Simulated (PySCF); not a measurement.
Gas-phase reaction: 4 InCl + 3 Br2 ⇌ 2 InBr3 + 2 InCl2

Computed with PySCF and rigid-rotor harmonic-oscillator thermochemistry at 1 bar. † marks an energy on the PBE0/def2-TZVP geometry and frequencies; other levels use their own. MP2 and CCSD(T) freeze the core. Open shells (unrestricted): InCl2 (multiplicity 2); the rest are closed-shell singlets. In: scalar-relativistic def2 core potential, no spin-orbit coupling. Br: all electrons, no relativistic terms. InCl2: computed as isolated molecules; such fragments, hydroxides, amides, oligomers or adducts are transient or little studied in the gas. MP2 isn't extrapolated to the basis-set limit. CCSD(T) isn't extrapolated to the basis-set limit.

ωB97X-V/def2-TZVP† gives ΔH°(298 K) = -626 kJ.

Question: What do PBE0/def2-TZVP, MP2/def2-SVP†, CCSD(T)/def2-SVP† give?

Answer: PBE0/def2-TZVP: -589 kJ; MP2/def2-SVP†: -763 kJ; CCSD(T)/def2-SVP†: -661 kJ. For scale, ΔH°(298 K) is -626 kJ at this level, -600 kJ at ωB97M-V/def2-TZVP†, and runs from -763 to -315 kJ over the 18 levels computed.
